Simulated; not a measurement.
**A self-consistent single point of MnIr3 (P6_3/mmc, 8 atoms in the cell) with the unnamed code**

Method of the run: PBEsol, default PAW files made with PBE (plane waves; the unnamed code).

Input:

Input for the unnamed code:
```yaml
# MnIr3
crystal:
  lattice:
    - [5.428835, 0.000000, 0.000000]
    - [-2.714417, 4.701509, 0.000000]
    - [0.000000, 0.000000, 4.354346]
  atoms:
    - { symbol: Ir, position_ang: [2.714418, 3.189504, 1.088586] }
    - { symbol: Ir, position_ang: [-1.404982, 3.945506, 3.265759] }
    - { symbol: Ir, position_ang: [1.309435, 0.756003, 1.088586] }
    - { symbol: Ir, position_ang: [0.000000, 1.512005, 3.265759] }
    - { symbol: Ir, position_ang: [4.119400, 0.756003, 1.088586] }
    - { symbol: Ir, position_ang: [1.404983, 3.945506, 3.265759] }
    - { symbol: Mn, position_ang: [-0.000002, 3.134341, 1.088586], spin: 4.0 }
    - { symbol: Mn, position_ang: [2.714420, 1.567168, 3.265759], spin: 4.0 }
basis:
  ecutwfc: 420.0 eV
kpoints:
  mp_grid: { grid: [5, 5, 5] }
hamiltonian:
  xc: pbesol
  pseudopotentials: { kind: paw }
magnetization:
  spin_polarized: true
scf:
  occupations: { method: gaussian, width: 0.1 eV }
output:
  forces: true
  eigenvalues: true
  stress: true
```

Log, with long lists cut:

```
WARN the atoms were moved onto the symmetric positions of the space group found under crystal.symmetry.tolerance 1.0e-5 (fractional …
WARN dft: RAYON_NUM_THREADS=1 ignored (pool sized by the plan → 1); use --threads N
Pseudopotentials: kind: paw
Pseudopotential: Ir, paw, valence charge 17
Pseudopotential: Mn, paw, valence charge 15
Crystal: 8 atoms, lattice volume = 111.139 Å³
Basis set: ecut = 420 eV, 2193 PW (Γ), exchange–correlation on 80×80×60 points (8 copies of the dense FFT grid, shifted against one another)
Bands: 84, of which v1, the nominal top of the filled ones, is band 66 counted from 1 (65 counted from 0)
Symmetry: 24 space group operations
Space group: P63/mmc (ITA 194), of the structure as read, at distance tolerance 4.8e-5 Å
Magnetic group: BNS 194.263 (UNI 1493), of the structure as read, at distance tolerance 4.8e-5 Å
k-points: 15 of 125
PAW frozen core: Ir, regenerated for the run's functional, and the local potential with it
PAW frozen core: Mn, regenerated for the run's functional, and the local potential with it
Initial density: superposition of atomic densities (chi_scale 0.1, normalization cell, long waves kept (reshape's long-wave potential 0.00 eV rms))
Starting moments: Σ|m| = 8 μB on 2 of 8 sites
Initial wavefunctions: pseudopotential atomic-orbital guess
Eigensolver: davidson
Functional: x = pbesol(κ = 0.804, μ = 0.12345679012345678), c = pbesol(β = 0.046)
SCF iter   1: F=—  HF=-78533.348041 eV  |F-HF|=—  |Δ(HF+E_count)|=         —  Δρ=8.74e-2 (↑5.90e-2 ↓8.74e-2)  dr2=1.39e1  dr2_m=3.67e0  M=4.237 μB ∫|m|=5.688 μB  β_m=0.30  ethr=3.10e-3  ⟨swp⟩=4.9  Hψ=7653  notcnv=0  defer=33
Mixer restart at iter 1: flushing history
all-band conjugate gradients solve this SCF's bands
preconditioner: auto → Kerker (q_TF=auto, 2.808 Å⁻¹)
spin=Collinear: Kerker preconditioning applied to the charge; magnetization (m = ρ↑ − ρ↓) channel mixes plain (no charge-response kernel on spin).
SCF iter   2: F=—  HF=-78532.991509 eV  |F-HF|=—  |Δ(HF+E_count)|=   3.57e-1  Δρ=5.95e-2 (↑4.60e-2 ↓5.95e-2)  dr2=6.17e0  dr2_m=2.07e0  M=4.133 μB ∫|m|=5.623 μB  β_m=0.63  ethr=3.10e-3  ⟨swp⟩=2.1  Hψ=3373  notcnv=0  defer=235
SCF iter   3: F=—  HF=-78532.307884 eV  |F-HF|=—  |Δ(HF+E_count)|=   6.84e-1  Δρ=1.19e-2 (↑1.19e-2 ↓8.74e-3)  dr2=7.58e-1  dr2_m=4.04e-3  M=4.066 μB ∫|m|=5.710 μB  β_m=0.58  ethr=3.10e-3  ⟨swp⟩=2.1  Hψ=3857  notcnv=0  defer=237
SCF iter   4: F=—  HF=-78532.176818 eV  |F-HF|=—  |Δ(HF+E_count)|=   1.31e-1  Δρ=7.69e-3 (↑7.69e-3 ↓4.48e-3)  dr2=9.69e-2  dr2_m=1.01e-2  M=3.883 μB ∫|m|=5.553 μB  β_m=0.76  ethr=5.74e-4  ⟨swp⟩=2.1  Hψ=3412  notcnv=0  defer=234
SCF iter   5: F=—  HF=-78532.193056 eV  |F-HF|=—  |Δ(HF+E_count)|=   1.62e-2  Δρ=4.29e-3 (↑4.29e-3 ↓3.49e-3)  dr2=5.41e-2  dr2_m=3.74e-4  M=3.842 μB ∫|m|=5.587 μB  β_m=0.88  ethr=7.34e-5  ⟨swp⟩=2.0  Hψ=3846  notcnv=0  defer=232
SCF iter   6: F=—  HF=-78532.201106 eV  |F-HF|=—  |Δ(HF+E_count)|=   8.05e-3  Δρ=1.17e-3 (↑6.40e-4 ↓1.17e-3)  dr2=1.01e-3  dr2_m=6.91e-4  M=3.892 μB ∫|m|=5.680 μB  β_m=0.94  ethr=4.10e-5  ⟨swp⟩=2.0  Hψ=3992  notcnv=0  defer=232
SCF iter   7: F=—  HF=-78532.201214 eV  |F-HF|=—  |Δ(HF+E_count)|=   1.09e-4  Δρ=7.67e-4 (↑7.67e-4 ↓1.43e-4)  dr2=9.50e-4  dr2_m=1.10e-4  M=3.899 μB ∫|m|=5.715 μB  β_m=0.97  ethr=7.63e-7  ⟨swp⟩=2.0  Hψ=4373  notcnv=0  defer=232
SCF iter   8: F=—  HF=-78532.201179 eV  |F-HF|=—  |Δ(HF+E_count)|=   3.59e-5  Δρ=1.99e-4 (↑1.99e-4 ↓2.13e-5)  dr2=4.60e-5  dr2_m=1.01e-5  M=3.895 μB ∫|m|=5.716 μB  β_m=0.92  ethr=7.20e-7  ⟨swp⟩=1.9  Hψ=2734  notcnv=0  defer=232
SCF iter   9: F=—  HF=-78532.201171 eV  |F-HF|=—  |Δ(HF+E_count)|=   7.68e-6  Δρ=3.83e-5 (↑3.83e-5 ↓3.14e-5)  dr2=6.63e-6  dr2_m=9.16e-8  M=3.893 μB ∫|m|=5.717 μB  β_m=0.96  ethr=3.48e-8  ⟨swp⟩=2.0  Hψ=3340  notcnv=0  defer=232
SCF iter  10: F=—  HF=-78532.201171 eV  |F-HF|=—  |Δ(HF+E_count)|=   2.02e-7  Δρ=3.11e-6 (↑3.11e-6 ↓2.63e-6)  dr2=1.59e-8  dr2_m=2.16e-9  M=3.893 μB ∫|m|=5.717 μB  β_m=0.97  ethr=5.02e-9  ⟨swp⟩=2.0  Hψ=2824  notcnv=0  defer=232
SCF iter  11: F=—  HF=-78532.201171 eV  |F-HF|=—  |Δ(HF+E_count)|=   1.03e-9  Δρ=3.62e-6 (↑3.62e-6 ↓1.60e-6)  dr2=3.89e-8  dr2_m=1.12e-9  M=3.893 μB ∫|m|=5.717 μB  β_m=0.97  ethr=1.20e-11  ⟨swp⟩=2.1  Hψ=4158  notcnv=0  defer=232
SCF iter  12: F=-78532.201171 eV  HF=-78532.201171 eV  |F-HF|=2.22e-8  |Δ(HF+E_count)|=   1.64e-9  Δρ=2.17e-6 (↑2.17e-6 ↓1.85e-6)  dr2=2.35e-8  dr2_m=6.05e-11  M=3.893 μB ∫|m|=5.717 μB  ethr=1.20e-11  ⟨swp⟩=7.8  Hψ=8122  notcnv=0
SCF 1 converged in 12 iterations: F = -78532.201171 eV  dr2 = 2.35e-8
SCF converged after 12 iterations
Magnetization: 3.8929 μB (67.9465 up, 64.0535 down)
Absolute magnetization: 5.7268 μB (∫|ρ↑−ρ↓|, with the PAW one-centre terms)
Spin contamination: 0.8166 ħ² per cell (⟨S²⟩ above its minimum at these occupations)
Per-site moments (μB) at R_I (Å): [(-0.1084186504563184, 1.080283887096246), (-0.10841865045631806, 1.0802838870962457), (-0.10841865045631806, 1.080283887096246), (-0.10841865045631786, 1.080283887096246), (-0.10841865045631793, 1.080283887096246), [...]
Free energy (F): -78532.201171 eV
Harris-Foulkes:  -78532.201171 eV  (|F-HF|=2.22e-8)
Internal energy: -78532.149909 eV  (E = F + TS)
E sigma→0 (E₀):  -78532.175540 eV
Entropy (-TS):   -0.051262 eV (-6.408 meV/atom)
Fermi energy:    23.350935 eV
--- Per-component energies (eV) ---
  E_band       = -963.531201
  E_kinetic    = 4343.624556
  E_local      = -10043.250842  (includes V_loc(G=0)·N_el)
  E_nonlocal   = 939.048462
  E_hartree    = 3941.863704
  E_xc         = -1824.699582
  E_vxc        = -2088.321172  (∫ρ·V_xc dr)
  E_paw        = -57070.645526  (= ΣΔE_a)
  E_vpaw       = -1998.355078  (= ΣTr[D̂ρ^β])
  E_aug_tail   = 0.000387  (compensation charges beyond the density's cutoff)
  E_ewald      = -18820.022077
  E_core_change = 1.931009  (= ΣΔE_core)
  E_smearing   = -0.051262  (= −TS)
  E_closure    = 0.000000  (closes the sum)
  Σ components = -78532.201171   (vs F -78532.201171, Δ=0.00e0)
--- Forces (eV/Å), atoms counted from 1 ---
  atom   1  Ir    -0.00000011    -2.14534164     0.00000000
  atom   2  Ir     1.85792030    -1.07267092     0.00000000
  atom   3  Ir     1.85792041     1.07267072    -0.00000000
  atom   4  Ir     0.00000011     2.14534164    -0.00000000
  atom   5  Ir    -1.85792030     1.07267092    -0.00000000
  atom   6  Ir    -1.85792041    -1.07267072     0.00000000
  atom   7  Mn     0.00000000     0.00000000    -0.00000000
  atom   8  Mn    -0.00000000    -0.00000000     0.00000000
  max |Σ_I F_I| component: 4.35e-16 eV/Å
--- Stress (GPa, compression-positive) ---
       -8.350511      -0.000000       0.000000
       -0.000000      -8.350511       0.000000
        0.000000       0.000000      -5.142027
  P = ⅓ Tr σ = -7.2810 GPa (-72.810 kbar)
  The stress holds the Pulay correction. Without it, at fixed plane waves, as pw.x and ABINIT print it: P = -7.3433 GPa
--- Band table (eV; the first three rows and the last of 30) ---
  k-point 0 ↑: bands = ["-69.3590", "-69.3063", "-69.3063", "-69.2975", "-69.2760", "-69.2760", "-57.1351", "-57.1350", "-26.5898", "-26.5708", "-26.4149", "-26.3876", "-26.3876", "-26.3148", "-26.3148", "-26.3059", "-26.3059", "-26.0975", [...]
  k-point 1 ↑: bands = ["-69.3531", "-69.3034", "-69.3034", "-69.3034", "-69.2789", "-69.2789", "-57.1351", "-57.1350", "-26.5756", "-26.5548", "-26.4721", "-26.4721", "-26.4069", "-26.3629", "-26.3629", "-26.1886", "-26.1886", "-26.0762", [...]
  k-point 2 ↑: bands = ["-69.3378", "-69.3188", "-69.2958", "-69.2958", "-69.2864", "-69.2864", "-57.1351", "-57.1351", "-26.5739", "-26.5518", "-26.5070", "-26.5070", "-26.4590", "-26.4590", "-26.2794", "-26.0718", "-26.0466", "-26.0466", [...]
  k-point 14 ↓: bands = ["-69.3787", "-69.3602", "-69.3538", "-69.3507", "-69.3415", "-69.3379", "-54.5763", "-54.5763", "-26.5161", "-26.5158", "-26.4738", "-26.4688", "-26.4470", "-26.4204", "-26.2436", "-26.1669", "-26.1555", "-26.1506", [...]
```

The run converged in 12 iterations.

The starting cell was generated: these elements placed on a structure prototype, without a prior relaxation; it need not be a known phase or ordering of this composition. Spin-orbit coupling is off. The magnetic order is the one reached from the typed start; others were not searched systematically. With a pressure of about -7 GPa the cell is away from its equilibrium volume at this level. Forces in this geometry exceed 1 eV/Å. The unnamed code's pressure includes its estimate of the finite-basis (Pulay) stress.
